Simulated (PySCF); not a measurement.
Gas-phase reaction: WCl₆ + 6 F₂ → WF₆ + 6 ClF

Computed with PySCF (xtb for GFN2) and rigid-rotor harmonic-oscillator thermochemistry at 1 bar. † marks an energy on the PBE0/def2-TZVP geometry and frequencies; other levels use their own. MP2 and CCSD(T) freeze the core. All species are closed-shell singlets. B3LYP is the form with VWN-RPA correlation. W: scalar-relativistic def2 core potential, no spin-orbit coupling. MP2 isn't extrapolated to the basis-set limit; its ΔH°(298 K) is -1485.2 kJ in def2-SVP and -1562.3 kJ in def2-TZVPP. CCSD(T) isn't extrapolated to the basis-set limit. The harmonic model lacks anharmonicity and excited electronic states, which grow with temperature; levels with a mode under 35 cm⁻¹ are left out. Soft modes under 120 cm⁻¹ make the harmonic entropy rough for WCl₆. Warning, large T1 diagnostic: WCl₆, WF₆ (CCSD(T)/def2-SVP†).

| level | ΔE electronic, kJ | ΔH°(298 K), kJ | ΔS°(298 K), J/K | ΔG°(1400 K), kJ |
|---|---|---|---|---|
| B3LYP/def2-TZVP† | -1630 | -1629 | 27 | -1662 |
| BLYP/def2-TZVP† | -1575 | -1574 | 27 | -1607 |
| CCSD(T)/def2-SVP† | -1455 | -1454 | 27 | -1487 |
| GFN2-xTB | -1726 | -1723 | 31 | -1763 |
| MP2/def2-TZVPP† | -1563 | -1562 | 27 | -1595 |
| PBE/def2-SVP | -1422 | -1420 | 31 | -1459 |
| PBE/def2-TZVP† | -1514 | -1513 | 27 | -1546 |
| PBE0/def2-TZVP | -1574 | -1572 | 27 | -1605 |
| r2SCAN/def2-TZVP† | -1553 | -1552 | 27 | -1585 |
| LDA/def2-TZVP† | -1585 | -1584 | 27 | -1617 |
| ωB97M-V/def2-TZVP† | -1635 | -1634 | 27 | -1667 |
ΔH° is lowest at GFN2-xTB and highest at PBE/def2-SVP. No reference value is set beside these.
